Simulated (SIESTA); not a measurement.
Band structure of Cr₂Ni (P1, 6 atoms in the cell).

```
CELL_PARAMETERS angstrom
      0.00000     3.28151     3.28151
      3.28151     0.00000     3.28151
      3.28151     3.28151     0.00000
ATOMIC_POSITIONS crystal
  Cr 0.13590 0.12638 0.64419
  Cr 0.11096 0.62125 0.13530
  Cr 0.13691 0.11679 0.11622
  Cr 0.61644 0.12798 0.11980
  Ni 0.74861 0.76468 0.73156
  Ni 0.50118 0.49292 0.50294
```

Level of theory: SIESTA 5.4.2 with GGA PBEsol, numerical atomic orbitals DZP, PseudoDojo PBEsol standard norm-conserving potentials (rewritten from UPF to PSML).

Settings: XC.functional = GGA; XC.authors = PBEsol; potentials = PseudoDojo PBEsol standard; PAO.BasisSize = DZP; PAO.EnergyShift = 0.01 Ry; MeshCutoff = 400 Ry; kgrid.MonkhorstPack = 5 5 5; OccupationFunction = MP; OccupationMPOrder = 0; ElectronicTemperature = 1160.45 K; MaxSCFIterations = 150; SCF.Mixer.Method = Pulay; SCF.Mixer.Weight = 0.1; SCF.Mixer.History = 6.

The starting cell comes from a database of computed structures (which also holds hypothetical and non-ambient phases and stackings), without a prior relaxation at this level. Its atoms were displaced at random from the sites of space group no. 227. Spin polarisation is off. Values carry the incompleteness of an atom-centred basis.

Levels in eV from the Fermi level, bands 44 to 49:
```
point     44     45     46     47    48    49
-----  -----  -----  -----  -----  ----  ----
Γ      -1.15   1.16   1.21   1.26  1.60  1.63
X      -0.65  -0.41  -0.16   0.05  0.17  0.27
W      -0.62  -0.55  -0.50   0.08  0.14  0.36
K      -0.63  -0.32  -0.22  -0.16  0.12  0.59
L      -0.43  -0.34  -0.22  -0.16  0.08  0.83
U      -0.57  -0.39  -0.30  -0.18  0.14  0.52
```

Bands cross the Fermi level along this path, so the cell is metallic at this level.

Higher empty bands are left out: an atom-centred basis made for the valence describes them poorly.
